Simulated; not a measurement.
# 1T-MnBrI monolayer in a perpendicular field, part 2 of 2

Wanted: the out-of-plane response of the 1T-MnBrI monolayer. A positive field points along +c.

Plane-wave DFT, PBE-D3(BJ), built-in PAW.

So far. Step 2 (Relaxation): The lattice constant a goes from 3.666 to 3.959 Å.

### 3. Atoms held, field 0

A sawtooth potential applies the field, turning back in the middle of the vacuum. With the dipole correction the typed value is the field outside the slab. The induced dipole is small, so the SCF threshold is tight.

The cell differs from the one that the last finished run ended in (c 37.230 → 21.181 Å).

File input.yaml:

```yaml
crystal:
  lattice:
    - [3.9585924778, 0.0, 0.0]
    - [-1.9792962389, 3.428241649, 0.0]
    - [0.0, 0.0, 21.1811827741]
  atoms:
    - { symbol: I, position: [0.6666666667, 0.3333333333, 0.4249054501], spin: 0.12 }
    - { symbol: Mn, position: [0.0, 0.0, 0.5065607175], spin: 4.39 }
    - { symbol: Br, position: [0.3333333333, 0.6666666667, 0.5750945499], spin: 0.1 }
magnetization:
  spin_polarized: true
kpoints:
  mp_grid: { grid: [18, 18, 1] }
  band_path:
    path: [[0, 0, 0], [0.5, 0, 0], [0.33333333, 0.33333333, 0], [0, 0, 0]]
    npoints: 16
hamiltonian:
  xc: pbe
  dispersion: d3bj
scf:
  occupations: { method: fermi_dirac, width: 0.02585 }
  convergence: { dr2_threshold: 1.0e-10 }
efield:
  axis: 3
  dipole_correction: true
  ramp_position: 0.97
  ramp_width: 0.06
  amplitude: 0
output:
  dos: { projected: true, e_range: [-6, 5] }
  write_potential: true
  write_density: true
  volumetric_format: npy
  elf: true
```

Started as:

```sh
$ dft run input.yaml --threads 4 --pin off --max-ram 6144MiB --backend cpu --events-out ev --progress --plain --runs-dir out
```

Numbers of over 12 decimals in the logs are rounded to 6 here.

The log of the run:

```text
[...]
Crystal: 3 atoms, lattice volume = 287.450 Å³
Basis set: ecut = 420 eV, 5687 PW (Γ)
Bands: 27, of which v1, the nominal top of the filled ones, is band 20 counted from 1 (19 counted from 0)
Symmetry: 6 space group operations
k-points: 37 of 324 (time reversal used)
[...]
Starting moments: Σ|m| = 4.61 μB on 3 of 3 sites
[...]
SCF iter   1: F=—  HF=-14196.621136 eV  |F-HF|=—  |Δ(HF+E_count)|=         —  Δρ=1.73e-2 (↑1.73e-2 ↓6.98e-3)  dr2=4.89e-1  dr2_m=3.08e-1  M=5.000 μB ∫|m|=5.000 μB  β_m=1.00  ethr=1.22e-3  p=-0.000 e·Å  D=-6.46e-7 V/Å  ΔV_dip=0.00 eV  dr2_dipole=1.79e-4  V_vac-E_F(+/−)=4.94/4.94 eV  ⟨swp⟩=1.3  Hψ=15940  notcnv=0
[...]
efield: sawtooth ramp at fractional position 0.9700 (set: `efield.ramp_position`, or a place that a band, a saddle search or an elastic batch's reference lends), width 0.0600; the density the first Hamiltonian is built on has a dipole p = -0.000 e·Å; the dipole correction subtracts the counter field D = -6.46e-7 V/Å, which shifts the + side's vacuum level by +0.00 eV against the − side's; the planar-averaged density in the ramp window peaks in size at 5.2e-6 e/Å³
[...]
SCF iter   2: F=—  HF=-14196.951658 eV  |F-HF|=—  |Δ(HF+E_count)|=   3.31e-1  Δρ=4.45e-3 (↑3.09e-3 ↓4.45e-3)  dr2=1.26e-1  dr2_m=2.52e-3  M=5.000 μB ∫|m|=5.001 μB  β_m=0.33  ethr=1.22e-3  p=-0.004 e·Å  D=-2.30e-3 V/Å  ΔV_dip=0.05 eV  dr2_dipole=3.94e-6  V_vac-E_F(+/−)=4.74/4.69 eV  ⟨swp⟩=3.6  Hψ=3624  notcnv=0  defer=5
density mixer auto → msr1: gapped (density of states about μ 0.20 of a free-electron gas's, 42 screened modes)
SCF iter   3: F=—  HF=-14197.219239 eV  |F-HF|=—  |Δ(HF+E_count)|=   2.68e-1  Δρ=3.81e-3 (↑2.35e-3 ↓3.81e-3)  dr2=4.86e-2  dr2_m=1.31e-2  M=5.000 μB ∫|m|=5.001 μB  β_m=0.66  ethr=3.24e-4  p=-0.003 e·Å  D=-2.09e-3 V/Å  ΔV_dip=0.04 eV  dr2_dipole=6.32e-5  V_vac-E_F(+/−)=4.76/4.72 eV  ⟨swp⟩=2.6  Hψ=2895  notcnv=0  defer=53
[...]
SCF iter  12: F=-14197.425547 eV  HF=-14197.425547 eV  |F-HF|=1.09e-11  |Δ(HF+E_count)|=  4.91e-11  Δρ=5.27e-8 (↑2.67e-8 ↓5.27e-8)  dr2=1.86e-11  dr2_m=2.31e-12  M=5.000 μB ∫|m|=5.001 μB  ethr=1.00e-12  p=-0.015 e·Å  D=-9.61e-3 V/Å  ΔV_dip=0.20 eV  dr2_dipole=7.69e-14  V_vac-E_F(+/−)=4.98/4.77 eV  ⟨swp⟩=8.2  Hψ=9275  notcnv=0
SCF 1 converged in 12 iterations: F = -14197.425547 eV  dr2 = 1.86e-11
[...]
NSCF: frozen V_eff on 49 k-points
efield: sawtooth ramp at fractional position 0.9700 (kept from the solve that this one continues, or follows in the run), width 0.0600; the density the first Hamiltonian is built on has a dipole p = -0.015 e·Å; the dipole correction subtracts the counter field D = -9.61e-3 V/Å, which shifts the + side's vacuum level by +0.20 eV against the − side's; the planar-averaged density in the ramp window peaks in size at 5.3e-6 e/Å³
SCF converged after 12 iterations
Magnetization: 5.0000 μB (22.0000 up, 17.0000 down)
Absolute magnetization: 5.0006 μB (∫|ρ↑−ρ↓|, with the PAW one-centre terms)
[...]
Per-site moments (μB) at R_I (Å): [(0.118451, 1.182289), (4.391777, 1.116855), (0.101454, 1.116855)]
Free energy (F): -14197.425547 eV
[...]
Internal energy: -14197.425547 eV  (E = F + TS)
E sigma→0 (E₀):  -14197.425547 eV
Fermi energy:    -1.236231 eV
Dipole field:    D = -0.009615 V/Å  (p = -0.015274 e·Å, saw-weighted, corrected)
Work function:   Φ+ = 4.9763 eV   Φ− = 4.7727 eV
Levels:          The Fermi level and band energies are counted from a zero that moves with the ramp; work functions are not
[...]
--- Band table (eV; the first three rows and the last of 74) ---
  k-point 0 ↑: bands = [... 16 lower, -4.1601, -3.8279, -3.2515, -3.2515, -1.7657, -1.7657, 1.0628, 2.5706, ... 3 higher]
  k-point 1 ↑: bands = [... 16 lower, -4.1706, -3.8301, -3.3007, -3.2598, -1.8952, -1.7878, 1.1789, 2.7201, ... 3 higher]
  k-point 2 ↑: bands = [... 16 lower, -4.2237, -3.8202, -3.3908, -3.2894, -2.2065, -1.8451, 1.4807, 3.0271, ... 3 higher]
  k-point 36 ↓: bands = [... 16 lower, -4.0103, -0.1302, -0.0306, 0.0807, 0.3918, 0.6988, 3.1566, 4.3996, ... 3 higher]
```

The job ended after 26 s (4 threads of Intel Xeon Platinum 8175M at 2.50GHz (Skylake/Cascade Lake), shared host; peak memory 1.1 GiB; 1.7 min of CPU time).

Reading the cycles: dr2 is the Hartree energy of the density residual (eV), the measure of convergence; HF is the Harris–Foulkes estimate of the energy, which meets the free energy F at convergence.

This step gave:

| Property | Result |
| --- | --- |
| gap on the k-mesh | 1.079 eV |
| dipole along the normal | -0.01527 e·Å |
| gap along the path | 1.079 eV |
| step between the vacuum levels | 0.2037 eV |
| ionisation energy, upper face | 5.506 eV |
| electron affinity, upper face | 4.426 eV |
| ionisation energy, lower face | 5.302 eV |
| gap, the smaller of path and mesh | 1.079 eV |

Running mean over a fixed 2.5 Å (it still follows the layers) of the planar mean; the ramp of the sawtooth is left out. Electron's electrostatic potential energy less the Fermi level against z:

z (Å), electron's electrostatic potential energy less the Fermi level (eV) and a bar from the least value:
```
      3.0       4.77 #############################
      3.5       4.77 #############################
      4.0       4.77 #############################
      4.5       4.77 #############################
      5.0       4.77 #############################
      5.5       4.76 #############################
      6.0       4.73 #############################
      6.5       4.58 #############################
      7.0       3.93 ###########################
      7.5       2.59 ########################
      8.0       1.22 ####################
      8.5      -0.33 ################
      9.0      -1.79 ############
      9.5      -3.33 ########
     10.0      -4.19 ######
     10.5      -4.73 ####
     11.0      -5.74 #
     11.5      -6.28 
     12.0      -4.76 ####
     12.5      -2.67 ##########
     13.0      -0.73 ###############
     13.5       1.90 ######################
     14.0       4.08 ############################
     14.5       4.79 ##############################
     15.0       4.94 ##############################
     15.5       4.97 ##############################
     16.0       4.97 ##############################
     16.5       4.98 ##############################
     17.0       4.98 ##############################
     17.5       4.98 ##############################
     18.0       4.98 ##############################
```

The density of states has structure finer than the step of the table below, so its rows give means over 0.25 eV, whole bins alone (the curve runs from -6 to 2.52 eV). Peaks (eV: height): total -4.870: 14.1, -4.320: 14.2, -3.380: 12.5, -2.580: 11.6, 1.280: 9.63, 1.330: 12.3, 1.640: 10.4; up -4.870: 12.4, -4.320: 13.2, -4.040: 7.51, -3.050: 6.55, -2.970: 7.44, -2.580: 9.33, -1.070: 7.68; down -4.650: 6.46, -3.380: 7.33, -2.770: 5.63, 1.280: 9.63, 1.330: 12.3, 1.640: 10.4, 1.970: 6.05.

The density of states by energy, zero at the Fermi level of the run, which the smearing sets inside the gap; means over each step; values in states/eV a cell:

```tsv
energy (eV)	total	up	down
-5.75	0.533	0.533	0
-5.50	1.21	1.21	0
-5.25	2.55	1.94	0.604
-5.00	2.42	1.07	1.35
-4.75	5.52	3.23	2.29
-4.50	3.44	1.48	1.96
-4.25	5.46	4.38	1.09
-4.00	3.44	2.55	0.894
-3.75	2.33	1.28	1.05
-3.50	5.78	2.46	3.31
-3.25	5.28	2.71	2.56
-3.00	5.44	4.50	0.938
-2.75	6.13	3.39	2.74
-2.50	5.84	3.33	2.51
-2.25	3.11	1.82	1.30
-2.00	1.12	0.488	0.632
-1.75	0.473	0	0.473
-1.50	1.37	1.12	0.249
-1.25	2.34	2.34	0
-1.00	2.92	2.92	0
-0.75	1.21	1.21	0
-0.50	0.215	0.215	0
-0.25	0	0	0
0.00	0	0	0
0.25	0	0	0
0.50	0.393	0	0.393
0.75	2.24	0	2.24
1.00	2.58	0	2.58
1.25	5.64	0	5.64
1.50	0.603	0	0.603
1.75	4.56	0	4.56
2.00	2.69	0	2.69
2.25	0.0164	0.0164	0
```

Projected DOS per atom over height of the atomic layer and energy from the Fermi level. Layers: I Mn Br from below.

Values in states/eV, 22 rows by 3 columns, each cell a mean:
```
0.01 0.04 0.01
0.30 2.27 0.22
0.19 1.87 0.16
0.10 4.93 0.07
0.03 2.17 0.03
0.00 0.14 0.00
0.00 0.00 0.00
0.04 0.01 0.01
0.71 0.36 0.20
1.08 1.02 0.57
0.60 0.50 0.29
0.54 0.13 0.20
1.69 0.95 0.98
2.49 2.42 1.15
0.99 3.05 0.95
1.68 1.69 2.56
0.65 0.82 0.99
1.06 1.98 2.11
1.15 0.80 1.86
0.91 0.62 1.56
0.38 0.45 0.75
0.09 0.11 0.16
```
Columns: height of the atomic layer (Å) from 9 to 12.2 (not evenly spaced); rows upwards: energy from the Fermi level (eV) from -5.96 to 2.5.

Projected DOS per atom, spin up over height of the atomic layer and energy from the Fermi level. Layers: I Mn Br from below.

Values in states/eV, 22 rows by 3 columns, each cell a mean:
```
0.01 0.04 0.01
0.00 0.00 0.00
0.00 0.00 0.00
0.00 0.00 0.00
0.00 0.00 0.00
0.00 0.00 0.00
0.00 0.00 0.00
0.04 0.01 0.01
0.71 0.36 0.20
1.08 1.02 0.57
0.39 0.48 0.26
0.08 0.06 0.16
0.47 0.81 0.63
0.73 2.17 0.69
0.48 2.88 0.33
0.79 1.43 0.42
0.53 0.75 0.25
0.60 1.91 1.35
0.38 0.59 0.83
0.60 0.37 0.84
0.35 0.42 0.68
0.09 0.11 0.16
```
Columns: height of the atomic layer (Å) from 9 to 12.2 (not evenly spaced); rows upwards: energy from the Fermi level (eV) from -5.96 to 2.5.

Projected DOS per atom, spin down over height of the atomic layer and energy from the Fermi level. Layers: I Mn Br from below.

Values in states/eV, 22 rows by 3 columns, each cell a mean:
```
0.00 0.00 0.00
0.30 2.27 0.22
0.19 1.87 0.16
0.10 4.93 0.07
0.03 2.17 0.03
0.00 0.14 0.00
0.00 0.00 0.00
0.00 0.00 0.00
0.00 0.00 0.00
0.00 0.00 0.00
0.22 0.03 0.03
0.46 0.07 0.04
1.22 0.14 0.34
1.76 0.25 0.46
0.51 0.17 0.62
0.89 0.26 2.14
0.12 0.07 0.74
0.46 0.08 0.76
0.77 0.21 1.02
0.31 0.25 0.72
0.04 0.03 0.07
0.00 0.00 0.00
```
Columns: height of the atomic layer (Å) from 9 to 12.2 (not evenly spaced); rows upwards: energy from the Fermi level (eV) from -5.96 to 2.5.

Deep bands are left out, so band numbers here count from the lowest band kept and differ from the log's. Electronic bands along the path, in eV, zero at the Fermi level of the run, which the smearing sets inside the gap; # counts the bands kept:

```tsv
point	up #8	up #9	up #10	up #11	down #5	down #7	down #8	down #9
Γ	-2.02	-2.02	-0.53	-0.53	-1.45	0.86	0.86	1.01
halfway	-2.40	-2.28	-1.46	-0.77	-2.42	0.72	1.20	1.30
M	-2.94	-2.83	-1.06	-0.84	-2.82	0.55	1.29	1.35
halfway	-2.83	-2.64	-1.31	-1.04	-2.91	0.86	1.26	1.32
K	-2.73	-2.64	-1.51	-1.09	-3.10	1.11	1.21	1.32
halfway	-2.56	-2.25	-1.31	-1.11	-2.45	0.94	1.06	1.36
Γ	-2.02	-2.02	-0.53	-0.53	-1.45	0.86	0.86	1.01
```

Spin density in the ca plane at fractional y = 0.000, with atoms of Mn within 0.2 Å of it.

Values in e/Å³, 6 rows by 16 columns, each cell a mean:
```
0.0 0.0 0.0 0.0 0.0 0.0 0.3 2.5 0.2 0.0 0.0 0.0 0.0 0.0 0.0 0.0
0.0 0.0 0.0 0.0 0.0 0.0 0.0 0.1 0.0 0.0 0.0 0.0 0.0 0.0 0.0 0.0
0.0 0.0 0.0 0.0 0.0 0.0 0.0 0.0 0.0 0.0 0.0 0.0 0.0 0.0 0.0 0.0
0.0 0.0 0.0 0.0 0.0 0.0 0.0 0.0 0.0 0.0 0.0 0.0 0.0 0.0 0.0 0.0
0.0 0.0 0.0 0.0 0.0 0.0 0.1 0.3 0.0 0.0 0.0 0.0 0.0 0.0 0.0 0.0
0.0 0.0 0.0 0.0 0.0 0.0 0.4 4.0 0.2 0.0 0.0 0.0 0.0 0.0 0.0 0.0
```
Columns run along c (16.0 Å, from fractional 0.16 to 0.92 of the cell), rows up along a (4.0 Å). Atoms in or near the plane, at fractional coordinates: Mn at (0.51, 0.00).

Valence density in the ca plane at fractional y = 0.000, with atoms of Mn within 0.2 Å of it. It is the smooth field of the valence electrons, not physical close to the nuclei.

Ten steps, logarithmic in the rise over the least value, from '0' (0 e/Å³) to '9' (22 e/Å³), each cell a mean:
```
00000000000000000000012698510000000000000000
00000000000000000000011354210000000000000000
00000000000000000001111111111000000000000000
00000000000000000011111100111110000000000000
00000000000000000112221000112110000000000000
00000000000000000112211000111110000000000000
00000000000000000011111111111100000000000000
00000000000000000000111222110000000000000000
00000000000000000000012577410000000000000000
00000000000000000000013799620000000000000000
```
Columns run along c (16.0 Å, from fractional 0.09 to 0.84 of the cell), rows up along a (4.0 Å). Atoms in or near the plane, at fractional coordinates: Mn at (0.51, 0.00).

Electrostatic potential energy in the ca plane at fractional y = 0.000, with atoms of Mn within 0.2 Å of it. With pseudopotentials it is smooth inside the atoms' cores, unlike the true potential.

Ten even steps from '0' (-25 eV) to '9' (4 eV), each cell a mean:
```
99999999999999999999973000058999999999999999
99999999999999999999986200378999999999999999
99999999999999999998888766788999999999999999
99999999999999999987778888888899999999999999
99999999999999999876678999887889999999999999
99999999999999999876678899888889999999999999
99999999999999999988888877888899999999999999
99999999999999999999887533678999999999999999
99999999999999999999984000168999999999999999
99999999999999999999872000048999999999999999
```
Columns run along c (16.0 Å, from fractional 0.09 to 0.84 of the cell; values clipped at the 3rd and 97th percentile), rows up along a (4.0 Å). Atoms in or near the plane, at fractional coordinates: Mn at (0.51, 0.00).

The gap is 1.08 eV, with the valence edge 5.51 eV and the conduction edge 4.43 eV under the upper vacuum level. Spin-orbit coupling, left out in this run, matters for the bands of elements this heavy.

### 4. Atoms held, field 0.1 V/Å

input.yaml, as its differences from that of step 3:

```diff
@@ -27,5 +27,4 @@
   ramp_width: 0.06
-  amplitude: 0
+  amplitude: 0.1
 output:
-  dos: { projected: true, e_range: [-6, 5] }
   write_potential: true
@@ -33,2 +32 @@
   volumetric_format: npy
-  elf: true
```

The log of the run:

```text
[...]
Crystal: 3 atoms, lattice volume = 287.450 Å³
Basis set: ecut = 420 eV, 5687 PW (Γ)
Bands: 27, of which v1, the nominal top of the filled ones, is band 20 counted from 1 (19 counted from 0)
Symmetry: 6 space group operations
k-points: 37 of 324 (time reversal used)
[...]
Starting moments: Σ|m| = 4.61 μB on 3 of 3 sites
[...]
k-point 1 ↑: bands = [... 16 lower, -4.1899, -3.8347, -3.3046, -3.2638, -1.9161, -1.8090, 1.1755, 2.6388, ... 3 higher]
  k-point 2 ↑: bands = [... 16 lower, -4.2390, -3.8314, -3.3946, -3.2941, -2.2260, -1.8659, 1.4754, 2.8882, ... 3 higher]
  k-point 36 ↓: bands = [... 16 lower, -4.0398, -0.1412, -0.0431, 0.0693, 0.3779, 0.6883, 3.1339, 4.3687, ... 3 higher]
[key lines of the parts left out:]
SCF converged after 16 iterations
Magnetization: 5.0000 μB (22.0000 up, 17.0000 down)
Free energy (F): -14197.425897 eV
Fermi energy:    -1.252168 eV
Dipole field:    D = 0.014016 V/Å  (p = 0.022266 e·Å, saw-weighted, corrected)
```

The job ended after 28 s (4 threads; peak memory 1 GiB).

The dipole is 0.0223 e·Å, 0.0375 e·Å from its value without field, and the gap 1.090 eV.

### 5. Single point, field -0.1 V/Å

input.yaml, as its differences from that of step 4:

```diff
@@ -27,3 +27,3 @@
   ramp_width: 0.06
-  amplitude: 0.1
+  amplitude: -0.1
 output:
```

The log of the run:

```text
[...]
Crystal: 3 atoms, lattice volume = 287.450 Å³
Basis set: ecut = 420 eV, 5687 PW (Γ)
Bands: 27, of which v1, the nominal top of the filled ones, is band 20 counted from 1 (19 counted from 0)
Symmetry: 6 space group operations
k-points: 37 of 324 (time reversal used)
[...]
Starting moments: Σ|m| = 4.61 μB on 3 of 3 sites
[...]
k-point 1 ↑: bands = [... 16 lower, -4.1524, -3.8260, -3.2977, -3.2566, -1.8750, -1.7673, 1.1764, 2.7727, ... 3 higher]
  k-point 2 ↑: bands = [... 16 lower, -4.2096, -3.8094, -3.3880, -3.2856, -2.1876, -1.8251, 1.4793, 3.1005, ... 3 higher]
  k-point 36 ↓: bands = [... 16 lower, -3.9815, -0.1201, -0.0190, 0.0913, 0.4047, 0.7084, 3.1776, 4.4270, ... 3 higher]
[key lines of the parts left out:]
SCF converged after 16 iterations
Magnetization: 5.0000 μB (22.0000 up, 17.0000 down)
Free energy (F): -14197.428951 eV
Fermi energy:    -1.221036 eV
Dipole field:    D = -0.033236 V/Å  (p = -0.052797 e·Å, saw-weighted, corrected)
```

Run time: 28 s. Hardware: 4 threads; peak memory 1.1 GiB; 1.8 min of CPU time.

The dipole is -0.0528 e·Å, -0.0375 e·Å from its value without field, and the gap 1.069 eV.

### 6. Response, atoms held

This step: plane-wave DFT, PBE-D3(BJ), built-in PAW; response to a field along the normal, atoms held.

The dipoles give the slope, and the difference of two potentials shows where the field is screened.

This step gave:

```
equivalent conductor thickness p/(ε₀AE) : 5.004 Å
distance between the outer atoms        : 3.181 Å
```

Table of dipole of the cell by applied field:

```tsv
applied field (V/Å)	dipole of the cell (e·Å)
-0.1000	-0.0528
0.0000	-0.0153
0.1000	0.0223
```

The total moment stays at 5 μB for applied field from -0.1 to 0.1 V/Å.

Local field over the applied field, running mean. From the potentials at -0.1 and 0.1 V/Å; running mean over 2.5 Å. The local field over applied field by z:

```tsv
z (Å)	local field over applied field
4.5	0.998
5.0	0.995
5.5	0.985
6.0	0.957
6.5	0.891
7.0	0.769
7.5	0.606
8.0	0.428
8.5	0.264
9.0	0.151
9.5	0.115
10.0	0.120
10.5	0.132
11.0	0.148
11.5	0.168
12.0	0.212
12.5	0.313
13.0	0.466
13.5	0.633
14.0	0.789
14.5	0.904
15.0	0.964
15.5	0.988
16.0	0.996
16.5	0.999
17.0	1.000
```

Electrons, planar mean, per unit field. Table of induced electron density by z:

```tsv
z (Å)	induced electron density (e/Å³ per V/Å)
4.12	2.5e-6
4.41	5.2e-6
4.85	1.5e-5
5.15	3.0e-5
5.59	8.2e-5
5.88	1.6e-4
6.18	2.9e-4
6.62	7.0e-4
6.91	0.00121
7.21	0.00196
7.65	0.00326
7.94	0.00348
8.38	0.00174
8.68	0.00126
8.97	8.8e-4
9.41	-4.4e-5
9.71	-5.3e-4
10.00	-0.00136
10.44	-8.5e-4
10.74	1.4e-4
11.18	0.00107
11.47	7.8e-4
11.77	-1.0e-4
12.21	-8.8e-4
12.50	-0.00140
12.80	-0.00258
13.24	-0.00340
13.53	-0.00265
13.97	-0.00133
14.27	-7.6e-4
14.56	-4.2e-4
15.00	-1.6e-4
15.30	-8.2e-5
15.59	-4.1e-5
16.03	-1.4e-5
16.33	-6.7e-6
16.77	-2.2e-6
17.06	-1.1e-6
```

By hand: between -0.1 and 0.1 V/Å the dipole changes by 0.07506 e·Å, a slope of 0.3753 e·Å²/V. A perfect conductor of thickness t has p = ε₀AEt, so t = 180.95 × 0.3753 / 13.571 = 5.00 Å (e/ε₀ = 180.95 V·Å, A in Å²).

The induced dipole is that of a conductor 5.00 Å thick.

### 7. What came out

| Quantity | Value |
| --- | --- |
| gap without field | 1.08 eV |
| ionisation energy, upper face | 5.51 eV |
| electron affinity, upper face | 4.43 eV |
| step between the vacuum levels | 0.204 eV |
| equivalent conductor thickness, atoms held | 5.00 Å |

In words: The induced dipole equals that of a perfect conductor 5.00 Å thick, while the outer atoms lie 3.18 Å apart; an out-of-plane ε follows only once a thickness t is chosen, by 1 − 1/ε = 5.00 Å / t. The two faces differ: the vacuum level above lies 0.20 eV higher than the one below. The gap goes from 1.08 eV to 1.07 eV at -0.1 V/Å. Semilocal functionals give gaps that are too small, and excitons are not included. The magnetic order is the one reached from the typed start; other orders were not compared. Spin-orbit coupling is left out, which matters for the bands of elements this heavy.

[Logs are printed without paths, hosts, clocks, repeated set-up lines and the standing remarks that a program may print on its own settings, such as how far it seeks lower states.]

[Hosts, paths, dates, database ids (printed as entryN), source tags and the programs' standing remarks are cut or masked in the printed files.]

[Maps of the electrostatic potential energy from the program leave out the sawtooth potential of an applied field or a dipole correction, so their vacuum need not be flat; planar profiles and work functions include it.]
